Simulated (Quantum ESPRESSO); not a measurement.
How far to go with shifted k-point meshes: Li2ZrN2 (P3m1, 5 atoms in the cell)

```xyz
5
Lattice="3.2881 0.0000 0.0000 -1.6441 2.8476 0.0000 0.0000 0.0000 5.4501" Properties=species:S:1:pos:R:3 pbc="T T T"
Li     1.6441     0.9492     2.1405
Li     0.0000     1.8984     3.3596
Zr     0.0000     0.0000     0.0000
N      1.6441     0.9492     4.2342
N      0.0000     1.8984     1.2159
```

Method of the run: PBEsol, PseudoDojo standard norm-conserving (PBESOL) pseudopotentials (plane waves; Quantum ESPRESSO).

Base settings: ecutwfc = 85 Ry; occupations = smearing; smearing = fd; degauss = 0.00147 Ry; potentials = {Li: Li.upf, Zr: Zr.upf, N: N.upf}; K_POINTS = automatic 6 6 2 0 0 0; conv_thr = 1e-10 Ry.

Only quantities that move along the ladder and can be compared are tabulated.

The count of work is k-points × plane waves × bands × iterations; it is no time. Core times come from one kind of shared machine, to one figure; runs under 30 s give none.

The starting cell comes from a database of computed structures (which also holds hypothetical and non-ambient phases and stackings), without a prior relaxation at this level. Its lattice was rescaled by up to half a per cent. One atom was moved a little off its site on purpose. In the base run, with a pressure of about -4 GPa the cell is away from its equilibrium volume at this level.

| K_POINTS | free energy less the last step's (meV/atom) | pressure (GPa) | largest difference of a force vector from the last step's (eV/Å) | count of work / last | core time / last (rough) |
|---|---|---|---|---|---|
| automatic 2 2 1 1 1 1 | -19.70 | -4.48 | 0.135 | 0.0020 | – |
| automatic 2 2 2 1 1 1 | -42.20 | -4.76 | 0.059 | 0.0030 | – |
| automatic 3 3 2 1 1 1 | -10.47 | -4.39 | 0.034 | 0.0061 | – |
| automatic 4 4 2 1 1 1 | -3.36 | -4.29 | 0.011 | 0.010 | – |
| automatic 5 5 3 1 1 1 | -1.20 | -4.30 | 0.004 | 0.024 | – |
| automatic 6 6 3 1 1 1 | -0.42 | -4.29 | 0.002 | 0.039 | 0.04 |
| automatic 7 7 4 1 1 1 | -0.16 | -4.29 | 0.001 | 0.065 | 0.08 |
| automatic 9 9 5 1 1 1 | -0.02 | -4.28 | 0.000 | 0.13 | 0.1 |
| automatic 11 11 6 1 1 1 | 0.00 | -4.28 | 0.000 | 0.20 | 0.3 |
| automatic 13 13 7 1 1 1 | 0.00 | -4.28 | 0.000 | 0.33 | 0.4 |
| automatic 15 15 8 1 1 1 | 0.00 | -4.28 | 0.000 | 0.56 | 0.8 |
| automatic 18 18 10 1 1 1 | 0.00 | -4.28 | 0.000 | 1.0 | 1 |

Coarsest K_POINTS that holds the pressure within 0.1 GPa of the last step, with all finer ones: automatic 4 4 2 1 1 1, at 0.010 of the last step's count of work; the step before is off by 0.11 GPa.

Coarsest K_POINTS that holds the forces within 0.005 eV/Å of the last step, with all finer ones: automatic 5 5 3 1 1 1, at 0.024 of the last step's count of work; the step before is off by 0.011 eV/Å.

Coarsest K_POINTS that holds the free energy within 2 meV/atom of the last step, with all finer ones: automatic 5 5 3 1 1 1, at 0.024 of the last step's count of work; the step before is off by 3.4 meV/atom.
